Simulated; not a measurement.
Habitual settings against a tight run: Cs2As3 (P1, 10 atoms in the cell)

Self-consistent single point.

```
CELL_PARAMETERS angstrom
      0.00000     5.29029     7.88732
      4.85555     0.00000     7.88732
      4.85555     5.29029     0.00000
ATOMIC_POSITIONS crystal
  Cs 0.74447 0.75989 0.74694
  Cs 0.26078 0.24921 0.26533
  Cs 0.72461 0.28793 0.71915
  Cs 0.26619 0.72946 0.28972
  As 0.13482 0.69847 0.87855
  As 0.84248 0.29998 0.13029
  As 0.70576 0.12398 0.28839
  As 0.29086 0.87489 0.69351
  As 0.86233 0.83878 0.13719
  As 0.16770 0.13739 0.85092
```

Computed with PBEsol, default PAW files made with PBE (plane waves).

Base settings: basis.ecutwfc = 420 eV; kpoints.mp_grid.grid = 2 2 2; hamiltonian.xc = pbesol; hamiltonian.pseudopotentials = {kind: paw} (the program's default PAW files); scf.occupations.method = gaussian; scf.occupations.width = 0.02 eV.

Tight run (finer mesh or higher cutoff; not a proven limit): basis.ecutwfc: 420 eV → 590 eV; kpoints.mp_grid.grid: 2 2 2 → 3 3 3; scf.convergence.dr2_threshold: default (1e-07 eV) → 1e-09 eV. It gave top of the valence band (on the code's own zero) 5.64 eV; gap on the k-point mesh 0.52 eV; pressure -0.41 GPa; largest force (vector length) 2.914 eV/Å.

Quick runs, as changes from the base:
- A: basis.ecutwfc: 420 eV → 250 eV; kpoints.mp_grid.grid: 2 2 2 → 1 1 1; hamiltonian.xc: pbesol → lda [LDA (PW92)]
- B: basis.ecutwfc: 420 eV → 250 eV; kpoints.mp_grid.grid: 2 2 2 → 3 3 3

Gaps are read on each run's own mesh, which may miss the band edges.

† marks runs with another functional, U, potentials or spin treatment: their distance from the tight run is not a convergence error alone.

The count of work is k-points × plane waves × bands × iterations; it is no time. 

Pressures in the table are the program's without its Pulay estimate, at a fixed set of plane waves; the tight run's value above holds the estimate.

The starting cell comes from a database of computed structures (which also holds hypothetical and non-ambient phases and stackings), without a prior relaxation at this level. Its atoms were displaced at random from the sites of space group no. 69. In the base run, forces exceed 1 eV/Å.

| run | pressure less tight (GPa) | largest miss in a force vector (eV/Å) | gap on the mesh less tight (eV) | count of work / tight |
|---|---|---|---|---|
| A† | -12.54 | 0.646 | 0.441 | 0.016 |
| B | -11.81 | 0.115 | -0.004 | 0.23 |

Left out of this page: 3 runs of the series outside the window shown, repeating another row's setting, or not comparable.

Keys are those of the program.
